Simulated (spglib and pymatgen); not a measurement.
# PrHgPd: one structure

Space group P-62m (No. 189); a = b = 7.812 Å, c = 3.959 Å, α = β = 90.00°, γ = 120.00°

```csv
atom,site,symmetry,x,y,z
Pr,3g,m2m,0.3987,0.3987,0.5000
Hg,3f,m2m,0.0000,0.2636,0.0000
Pd,2c,-6..,0.3333,0.6667,0.0000
Pd,1b,-62m,0.0000,0.0000,0.5000
```

Compute the powder pattern for Cu Kα radiation (λ = 1.54184 Å).

Simulated powder pattern, Cu Kα, λ = 1.54184 Å (kinematic, ideal powder, no thermal factors, no anomalous dispersion; the 30 strongest lines at most, above 1 %, up to 2θ = 90°):

```
2θ (°)  I/Imax (%)         hkl
------  ----------  ----------
13.09          4.6  (1 0 -1 0)
22.46          6.2      (0001)
22.77          4.9  (1 1 -2 0)
32.19          100  (1 1 -2 1)
34.89           60  (2 0 -2 1)
35.09           48  (2 1 -3 0)
39.98           38  (3 0 -3 0)
42.06           28  (2 1 -3 1)
45.84           21      (0002)
48.52          7.5  (3 1 -4 0)
52.23          5.2  (2 2 -4 1)
54.08          7.7  (3 1 -4 1)
54.23          5.1  (4 0 -4 0)
59.01           22  (2 1 -3 2)
59.42          7.0  (4 0 -4 1)
59.56          5.6  (3 2 -5 0)
62.42           20  (3 0 -3 2)
62.96          2.9  (4 1 -5 0)
64.48           31  (3 2 -5 1)
67.74          3.9  (4 1 -5 1)
68.96          5.2  (3 1 -4 2)
73.67          4.3  (4 0 -4 2)
74.04          5.8  (5 0 -5 1)
74.16          5.4  (4 2 -6 0)
76.14          8.6  (1 1 -2 3)
77.66          5.8  (2 0 -2 3)
78.27          5.2  (3 2 -5 2)
78.76          5.5  (5 1 -6 0)
82.20          4.1  (2 1 -3 3)
83.16           10  (5 1 -6 1)
```

The structure is the DFT-relaxed one (GGA, GGA+U or r2SCAN) of Materials Project entry mp-1078674. Analysis: spglib and pymatgen, 0.01 Å.
